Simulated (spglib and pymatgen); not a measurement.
```yaml
crystal:
  lattice:
    - [1.41195, 0.81519, 4.63436]
    - [-1.41195, 0.81519, 4.63436]
    - [0.00000, -1.63037, 4.63436]
  atoms:
    - { symbol: Ag, position: [0.00000, 0.00000, 0.00000] }
    - { symbol: Pd, position: [0.50000, 0.50000, 0.50000] }
```

Question: Give it as an XYZ file.

Answer: 
```xyz
2
Lattice="1.4119 0.8152 4.6344 -1.4119 0.8152 4.6344 0.0000 -1.6304 4.6344" Properties=species:S:1:pos:R:3 pbc="T T T"
Ag     1.4119     0.8152     4.6344
Pd     0.0000     0.0000     6.9515
```

Structure: Materials Project mp-1229012, relaxed with DFT. By spglib and pymatgen, symprec 0.01 Å.
